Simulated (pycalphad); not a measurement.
# Effect of Fe content in Al-Mn-Fe

CALPHAD calculation (pycalphad, COST 507 light-alloy database (1999)), 1 atm. The database dates from 1999; later assessments differ in places, in temperatures and in the compounds included. Amounts are mole fractions of atoms.

Question: One of these alloys has its liquidus at 995 K, its solidus at 927 K, and holds fcc 0.93, AL13FE4 0.07, AL6MN under 0.01 at 825 K. Which?
(A) Al-0.21Mn-0.38Fe (at.%)
(B) Al-0.21Mn-0.09Fe (at.%)
(C) Al-0.21Mn-0.19Fe (at.%)
(D) Al-0.21Mn-0.57Fe (at.%)
(E) Al-0.21Mn-1.52Fe (at.%)
(F) Al-0.21Mn-1.14Fe (at.%)

Answer: E, Al-0.21Mn-1.52Fe (at.%). The others: Al-0.21Mn-0.09Fe (at.%), liquidus 932, solidus 927; Al-0.21Mn-0.19Fe (at.%), liquidus 932, solidus 927; Al-0.21Mn-0.38Fe (at.%), liquidus 930, solidus 928; Al-0.21Mn-0.57Fe (at.%), liquidus 929, solidus 928; Al-0.21Mn-1.14Fe (at.%), liquidus 964, solidus 927

Database names, with the compositions (at.%) that they take in these runs: AL13FE4: Al 76 Fe 21-23 Mn 1-3; AL6MN: Al 86 Mn 4-10 Fe 4-10.
